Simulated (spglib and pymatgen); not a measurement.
CdCo(PO₃)₄ in C2/c

```cif
data_Cd4Co4O48P16
_chemical_formula_sum 'Cd4 Co4 P16 O48'
_space_group_name_H-M_alt 'C2/c'
_space_group_IT_number 15
_space_group_name_Hall '-C 2yc'
_cell_length_a 12.21697
_cell_length_b 8.67714
_cell_length_c 10.12263
_cell_angle_alpha 90.000
_cell_angle_beta 118.332
_cell_angle_gamma 90.000
loop_
_atom_site_label
_atom_site_type_symbol
_atom_site_symmetry_multiplicity
_atom_site_Wyckoff_symbol
_atom_site_fract_x
_atom_site_fract_y
_atom_site_fract_z
_atom_site_occupancy
Cd1 Cd 4 e 0.00000 0.54850 0.25000 1
Co1 Co 4 c 0.25000 0.25000 0.00000 1
P1 P 8 f 0.19070 0.00270 0.69660 1
P2 P 8 f 0.00760 0.22680 0.47500 1
O1 O 8 f 0.04450 0.36460 0.41960 1
O2 O 8 f 0.27150 0.42140 0.15690 1
O3 O 8 f 0.44540 0.25170 0.07370 1
O4 O 8 f 0.28820 0.08480 0.17280 1
O5 O 8 f 0.13110 0.12400 0.56040 1
O6 O 8 f 0.07960 0.11680 0.16440 1
```

Problem. How many optical modes are there at Γ, of which symmetry, and which show in IR and Raman spectra?

Solution. Point group 2/m, 36 atoms in the primitive cell, 108 modes. Γ = 25Ag + 26Bg + 28Au + 29Bu. Acoustic: Au + 2Bu. IR active: 27Au + 27Bu. Raman active: 25Ag + 26Bg. Silent: none. (Labels as in phonopy's character tables, standard setting.)

Coordinates from mp-1213911 of the Materials Project (computed, not measured). By spglib and pymatgen, symprec 0.01 Å.
